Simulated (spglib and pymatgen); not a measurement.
**LiCaNiF6: a form to analyse**

```cif
data_Ca2F12Li2Ni2
_chemical_formula_sum 'Li2 Ca2 Ni2 F12'
_space_group_name_H-M_alt 'P-31c'
_space_group_IT_number 163
_space_group_name_Hall '-P 3 2c'
_cell_length_a 5.14801
_cell_length_b 5.14801
_cell_length_c 9.87019
_cell_angle_alpha 90.000
_cell_angle_beta 90.000
_cell_angle_gamma 120.000
loop_
_atom_site_label
_atom_site_type_symbol
_atom_site_symmetry_multiplicity
_atom_site_Wyckoff_symbol
_atom_site_fract_x
_atom_site_fract_y
_atom_site_fract_z
_atom_site_occupancy
Li1 Li 2 c 0.33333 0.66667 0.25000 1
Ca1 Ca 2 b 0.00000 0.00000 0.00000 1
Ni1 Ni 2 d 0.66667 0.33333 0.25000 1
F1 F 12 i 0.36677 0.01891 0.14032 1
```

Compute the powder pattern for Cu Kα radiation (λ = 1.54184 Å).

Simulated powder pattern, Cu Kα, λ = 1.54184 Å (kinematic, ideal powder, no thermal factors, no anomalous dispersion; the 30 strongest lines at most, above 1 %, up to 2θ = 90°):

```csv
2θ (°),d (Å),I/Imax (%),hkl
17.97,4.935,18,(0002)
21.88,4.063,89,(1 0 -1 1)
26.95,3.308,100,(1 0 -1 2)
33.86,2.647,20,(1 0 -1 3)
34.86,2.574,12,(1 1 -2 0)
39.48,2.282,52,(1 1 -2 2)+(2 -1 -1 2)
41.53,2.174,9.0,(2 0 -2 1)
44.60,2.032,20,(2 0 -2 2)
49.38,1.845,9.1,(2 0 -2 3)
50.57,1.805,5.3,(1 0 -1 5)
51.29,1.781,66,(1 1 -2 4)+(2 -1 -1 4)
55.31,1.661,9.0,(2 1 -3 1)+(3 -1 -2 1)
57.82,1.595,21,(2 1 -3 2)+(3 -1 -2 2)
59.94,1.543,7.6,(1 0 -1 6)
61.86,1.500,8.7,(2 1 -3 3)+(3 -1 -2 3)
62.50,1.486,27,(3 0 -3 0)
62.89,1.478,4.8,(2 0 -2 5)
65.61,1.423,2.5,(3 0 -3 2)
67.58,1.386,8.0,(2 -1 -1 6)+(1 1 -2 6)
69.98,1.344,2.5,(1 0 -1 7)
71.24,1.324,6.1,(2 0 -2 6)
73.96,1.282,5.0,(3 -1 -2 5)+(2 1 -3 5)
76.49,1.245,3.6,(4 -2 -2 2)+(2 2 -4 2)
77.34,1.234,3.5,(0008)
77.86,1.227,4.9,(4 -1 -3 1)+(3 1 -4 1)
79.99,1.199,8.1,(4 -1 -3 2)+(3 1 -4 2)
81.83,1.177,7.0,(3 -1 -2 6)+(2 1 -3 6)
85.00,1.141,11,(4 -2 -2 4)+(2 2 -4 4)
87.72,1.113,4.3,(2 -1 -1 8)+(1 1 -2 8)
88.22,1.108,2.4,(4 0 -4 1)
```

Coordinates from mp-559584 of the Materials Project (computed, not measured). Analysis: spglib and pymatgen, 0.01 Å.
